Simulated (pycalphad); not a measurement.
All values are pycalphad results on the COST 507 light-alloy database (1999) (1 atm), not direct measurements. The data set is of 1999 and partly superseded. Diffusion is slow at the low end, where real alloys seldom reach equilibrium.

**Question.** How does the equilibrium phase assembly of Al-2.108Mg-1.126Cu (wt.%) change on cooling from 827 °C to 77 °C?

**Answer.** 
```
T (°C)        phases above        phases below
------  ------------------  ------------------
646.7               liquid        fcc + liquid
595.9         fcc + liquid                 fcc
396.9                  fcc        fcc + SPHASE
235.5         fcc + SPHASE  fcc + SPHASE + TAU
144.7   fcc + SPHASE + TAU           fcc + TAU
```
Changes were sought between steps of 25 K, so a narrower field can be missed.

Database names, with the compositions (at.%) that they take in these runs: SPHASE: Al 50 Mg 25 Cu 25; TAU: Al 50 Mg 39 Cu 9-11.
